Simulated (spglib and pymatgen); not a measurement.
# CeHSe in P6₃/mmc

Space group P6₃/mmc (No. 194); a = b = 4.0421 Å, c = 8.0313 Å, α = β = 90.00°, γ = 120.00°

| atom | site | symmetry | x | y | z |
|---|---|---|---|---|---|
| Ce | 2c | -6m2 | 0.3333 | 0.6667 | 0.2500 |
| H | 2d | -6m2 | 0.6667 | 0.3333 | 0.2500 |
| Se | 2a | -3m. | 0.0000 | 0.0000 | 0.0000 |

All Se atoms are moved by 0.15 Å along [001], the rest is kept.

**Question.** Which space group has the crystal after this change?

**Answer.** Hexagonal, point group 6mm (order 12, from 24), Pearson symbol hP6. Geometry alone; nothing is said of energy. Sites in one of the equivalent settings:

Space group P6₃mc (No. 186); a = 4.0421 Å, b = 4.0421 Å, c = 8.0313 Å, α = 90.00°, β = 90.00°, γ = 120.00°

```
atom  site  symmetry       x       y       z
----  ----  --------  ------  ------  ------
Ce      2b       3m.  0.3333  0.6667  0.2500
H       2b       3m.  0.6667  0.3333  0.2500
Se      2a       3m.  0.0000  0.0000  0.0187
```

Structure: Materials Project mp-24011, relaxed with DFT. By spglib and pymatgen, symprec 0.01 Å.
